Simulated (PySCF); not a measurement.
Gas-phase reaction: 3 SiCl + 2 SiH3 + SiCl3 ⇌ 6 SiHCl

Computed with PySCF (xtb for GFN2) and rigid-rotor harmonic-oscillator thermochemistry at 1 bar. † marks an energy on the PBE0/def2-TZVP geometry and frequencies; other levels use their own. 6-31G* has spherical d functions here. Open shells (unrestricted): SiCl (multiplicity 2), SiH3 (multiplicity 2), SiCl3 (multiplicity 2); the rest are closed-shell singlets. GFN2 has no spin-polarisation term. Spin-orbit splitting is ignored; it lowers the true energy and changes the entropy of SiCl. SiHCl: computed as isolated molecules; such fragments, hydroxides, amides, oligomers or adducts are transient or little studied in the gas.

HF/6-31G* gives ΔH°(298 K) = 30 kJ.

**Question.** What do ωB97M-V/def2-TZVP†, GFN2-xTB, PBE0/def2-QZVP† give?

**Answer.** ωB97M-V/def2-TZVP†: -206 kJ; GFN2-xTB: -362 kJ; PBE0/def2-QZVP†: -91 kJ. For scale, ΔH°(298 K) is 30 kJ at this level, -206 kJ at ωB97M-V/def2-TZVP†, and runs from -362 to 51 kJ over the 20 levels computed († marks an energy on the PBE0/def2-TZVP geometry).
